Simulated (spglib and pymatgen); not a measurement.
The cell below is in an arbitrary setting: basis, origin, orientation and order of atoms are not standard.

```cif
data_In8O24Rh8
_chemical_formula_sum 'In8 O24 Rh8'
_space_group_name_H-M_alt 'P 1'
_space_group_IT_number 1
_cell_length_a 7.70858
_cell_length_b 10.90157
_cell_length_c 18.74439
_cell_angle_alpha 106.496
_cell_angle_beta 144.372
_cell_angle_gamma 45.000
loop_
_space_group_symop_operation_xyz
  'x, y, z'
loop_
_atom_site_label
_atom_site_type_symbol
_atom_site_fract_x
_atom_site_fract_y
_atom_site_fract_z
_atom_site_occupancy
In1 In 0.69487 0.98764 0.53824 1
In2 In 0.18417 0.00194 0.54494 1
In3 In 0.01847 0.52624 0.49964 1
In4 In 0.48717 0.55394 0.49294 1
In5 In 0.00807 0.03664 0.99964 1
In6 In 0.68447 0.49804 0.03824 1
In7 In 0.51877 0.02234 0.99294 1
In8 In 0.21577 0.47034 0.04494 1
O1 O 0.11637 0.79204 0.24154 1
O2 O 0.02927 0.35994 0.01724 1
O3 O 0.87897 0.16114 0.87064 1
O4 O 0.90327 0.14414 0.73464 1
O5 O 0.12137 0.28704 0.74154 1
O6 O 0.82257 0.36454 0.16724 1
O7 O 0.95557 0.30304 0.51764 1
O8 O 0.98147 0.85654 0.02064 1
O9 O 0.53477 0.22384 0.01764 1
O10 O 0.82397 0.86314 0.66724 1
O11 O 0.92907 0.38294 0.37134 1
O12 O 0.58157 0.73724 0.79634 1
O13 O 0.32747 0.58774 0.66654 1
O14 O 0.10427 0.07554 0.30324 1
O15 O 0.88037 0.65974 0.37064 1
O16 O 0.79967 0.88014 0.80324 1
O17 O 0.67367 0.66434 0.52064 1
O18 O 0.77387 0.64134 0.16654 1
O19 O 0.37547 0.43654 0.87134 1
O20 O 0.72147 0.16774 0.51724 1
O21 O 0.74737 0.72124 0.02024 1
O22 O 0.59867 0.94874 0.23464 1
O23 O 0.58657 0.23224 0.29634 1
O24 O 0.16817 0.80044 0.52024 1
Rh1 Rh 0.85147 0.01214 0.26894 1
Rh2 Rh 0.35147 0.51214 0.76894 1
Rh3 Rh 0.35147 0.01214 0.76894 1
Rh4 Rh 0.85147 0.51214 0.26894 1
Rh5 Rh 0.35147 0.01214 0.26894 1
Rh6 Rh 0.35147 0.51214 0.26894 1
Rh7 Rh 0.85147 0.01214 0.76894 1
Rh8 Rh 0.85147 0.51214 0.76894 1
```

Problem. Reduce this cell to its standard setting and name the space group.

Solution. Monoclinic, point group 2/m, Pearson symbol mP40; the primitive cell holds 40 atoms. Sites, in one of the equivalent choices of origin:

Space group P2₁/c (No. 14); a = b = 7.709 Å, c = 10.792 Å, α = γ = 90.00°, β = 134.23°

```
atom  site  symmetry       x       y       z
----  ----  --------  ------  ------  ------
In      4e         1  0.5496  0.2552  0.2693
In      4e         1  0.0465  0.2342  0.2760
Rh      2a        -1  0.0000  0.0000  0.0000
Rh      2d        -1  0.5000  0.0000  0.5000
Rh      2c        -1  0.0000  0.0000  0.5000
Rh      2b        -1  0.5000  0.5000  0.5000
O       4e         1  0.3460  0.0268  0.1024
O       4e         1  0.1463  0.9604  0.2487
O       4e         1  0.9278  0.2525  0.0274
O       4e         1  0.2227  0.5961  0.2517
O       4e         1  0.4252  0.2507  0.3983
O       4e         1  0.2819  0.4023  0.0343
```

Structure: Materials Project mp-1203220, relaxed with DFT. Analysis: spglib and pymatgen, 0.01 Å.
